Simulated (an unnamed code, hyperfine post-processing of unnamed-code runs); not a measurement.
# CrCdF6: working out a paramagnetic 19F shift

A spin-polarised calculation (DFT, PBEsol+U, plane-wave PAW, default files (PAW set soft_2), collinear spin, scalar-relativistic; the unnamed code) with all Cr moments parallel (S = 1 each) puts a spin density ρ↑ − ρ↓ of 0.004976 e/Å³, counted along the moments, at one F nucleus (bonded to 1 Cr at 1.83 Å). Take g = 2, spin-only moments and Θ = 0 K (a pure Curie law); γ/2π of 19F is 40.0776 MHz/T.

**Task.** Find the contact field, the hyperfine constant and the contact shift at 320 K and 290 K, supposing that the crystal is a paramagnet with these local moments at both.

1. A spin density ρ_s carries a moment density μB ρ_s, and the contact field is B_c = (2μ₀/3) μB ρ_s. For 1 e/Å³ that is 7.769 T, so B_c = 0.03866 T.

2. With H = A S·I summed over the ions, A = γB_c/(2πS) = 40.0776 × 0.03866 / 1 = 1.55 MHz.

3. In a field B0 the paramagnet reaches only a fraction of saturation, M/M_sat = g μB (S + 1) B0 / [3 k_B (T − Θ)]. At 320 K this is 2.7988e-03 per tesla, or 2.63 % at 9.4 T.

4. The shift is that fraction of B_c over B0, so B0 drops out: δ = 0.03866 × 2.7988e-03 × 10⁶ = 108 ppm at 320 K.

5. At 290 K it scales by (320 − Θ)/(290 − Θ) = 1.103, to 119 ppm.

6. The sign says that the spin at the nucleus is parallel to the Cr moments. Over this level and the 2 others of the session's ladder with the same moment and an open gap (any hybrids aside), the field runs from 0.0387 to 0.519 T. The valence electrons alone give -0.0569 T; the rest is the cores' response, which is the less certain part. Orbital and pseudocontact parts are not included.

Measured cost of this study's runs, whether or not they are used above (unnamed code, CrCdF6, 16 atoms), all on 4 threads of Arm Neoverse V1, shared host:

| run | level | k-mesh | cutoff | runs | wall time |
| --- | --- | --- | --- | --- | --- |
| relaxation of atoms and fields at the nuclei | PBEsol+U, spin-polarised | 5×3×5 | 420 eV | 1 | 1.8 min |
| SCF and fields at the nuclei | PBEsol+U, spin-polarised | 6×3×5 | 420 eV | 2 | 41 to 71 s each |
| SCF and fields at the nuclei | r2SCAN, spin-polarised | 6×3×5 | 500 eV | 1 | 1.8 min |
| SCF and fields at the nuclei | r2SCAN+U, spin-polarised | 6×3×5 | 500 eV | 1 | 2.5 min |
| SCF and fields at the nuclei (altered settings) | PBEsol+U, spin-polarised | 1×1×1 | 420 eV | 1 | 5 s |

[Hosts, paths, dates, database ids (printed as entryN), source tags and the programs' standing remarks are cut or masked in the printed files.]
